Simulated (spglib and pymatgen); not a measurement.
Simulated powder pattern, Cu Kα1, λ = 1.54056 Å (kinematic, ideal powder, no thermal factors, no anomalous dispersion; the 14 strongest lines at most, above 1 %, up to 2θ = 90°):

```json
[
 {"2θ (°)": "22.92", "I/Imax (%)": "20"},
 {"2θ (°)": "26.16", "I/Imax (%)": "100"},
 {"2θ (°)": "28.03", "I/Imax (%)": "28"},
 {"2θ (°)": "31.71", "I/Imax (%)": "49"},
 {"2θ (°)": "34.18", "I/Imax (%)": "92"},
 {"2θ (°)": "35.67", "I/Imax (%)": "84"},
 {"2θ (°)": "42.83", "I/Imax (%)": "62"},
 {"2θ (°)": "43.02", "I/Imax (%)": "41"},
 {"2θ (°)": "44.77", "I/Imax (%)": "20"},
 {"2θ (°)": "51.34", "I/Imax (%)": "20"},
 {"2θ (°)": "57.08", "I/Imax (%)": "19"},
 {"2θ (°)": "69.15", "I/Imax (%)": "18"},
 {"2θ (°)": "74.58", "I/Imax (%)": "17"},
 {"2θ (°)": "74.67", "I/Imax (%)": "25"}
]
```

### Question
Pick the candidate that matches the pattern.
A. RbAg3Te2, C2/m (No. 12), a = 17.5497 Å, b = 4.6037 Å, c = 9.3361 Å, α = γ = 90.00°, β = 112.55°
B. InAgTe2, I-42d (No. 122), a = b = 6.5063 Å, c = 12.8684 Å, α = β = γ = 90.00°
C. ErAgTe2, P-42₁m (No. 113), a = b = 7.1132 Å, c = 4.6240 Å, α = β = γ = 90.00°
D. KErTe2, R-3m, hexagonal axes (No. 166), a = b = 4.4546 Å, c = 24.4807 Å, α = β = 90.00°, γ = 120.00°

### Answer
C, ErAgTe2, P-42₁m (No. 113), a = b = 7.1132 Å, c = 4.6240 Å, α = β = γ = 90.00°

Other candidates: RbAg3Te2, DFT-relaxed, Materials Project mp-10481; KErTe2, DFT-relaxed, Materials Project mp-9263; InAgTe2, DFT-relaxed, Materials Project mp-22386.

Coordinates from mp-12902 of the Materials Project (computed, not measured). Analysis: spglib and pymatgen, 0.01 Å.
